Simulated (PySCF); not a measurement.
Gas-phase reaction: WOF4 + 2 O → WO3 + 4 F

Method: PySCF energies (xtb for GFN2) plus ideal-gas RRHO corrections (1 bar). † marks an energy on the PBE0/def2-TZVP geometry and frequencies; other levels use their own. CCSD(T) freezes the core. Open shells (unrestricted): O (multiplicity 3, electronic degeneracy 9), F (multiplicity 2, electronic degeneracy 6); the rest are closed-shell singlets. GFN2 has no spin-polarisation term. Spin-orbit splitting is ignored; it lowers the true energy and changes the entropy of O, F. W: scalar-relativistic def2 core potential, no spin-orbit coupling. CCSD(T) isn't extrapolated to the basis-set limit; its ΔH°(298 K) is 883.4 kJ in def2-SVP and 903.2 kJ in def2-TZVPP. The harmonic model lacks anharmonicity and excited electronic states, which grow with temperature; levels with a mode under 35 cm⁻¹ are left out. Soft modes under 120 cm⁻¹ make the harmonic entropy rough for WOF4. Warning, large T1 diagnostic: WO3, WOF4 (CCSD(T)/def2-SVP†).

ΔH° and ΔS° at 298 K: BLYP/def2-TZVP† 891 kJ, 266 J/K; CCSD(T)/def2-SVP† 883 kJ, 266 J/K; GFN2-xTB 577 kJ, 268 J/K; PBE/def2-SVP 948 kJ, 263 J/K; PBE/def2-TZVP† 905 kJ, 266 J/K; PBE0/def2-QZVP† 914 kJ, 266 J/K.

Problem. With the heat capacities included, give log10 K (1 bar) at 500, 1000, 1200, 1600, 2000 K from BLYP/def2-TZVP†, CCSD(T)/def2-SVP†, GFN2-xTB, PBE/def2-SVP, PBE/def2-TZVP†, PBE0/def2-QZVP†.

Solution. 
```csv
T (K),BLYP/def2-TZVP†,CCSD(T)/def2-SVP†,GFN2-xTB,PBE/def2-SVP,PBE/def2-TZVP†,PBE0/def2-QZVP†
500,-79.1,-78.4,-46.3,-85.3,-80.6,-81.6
1000,-32.7,-32.3,-16.3,-35.9,-33.5,-33.9
1200,-25.0,-24.7,-11.3,-27.7,-25.6,-26.0
1600,-15.4,-15.2,-5.1,-17.4,-15.9,-16.2
2000,-9.6,-9.5,-1.4,-11.3,-10.0,-10.3
```
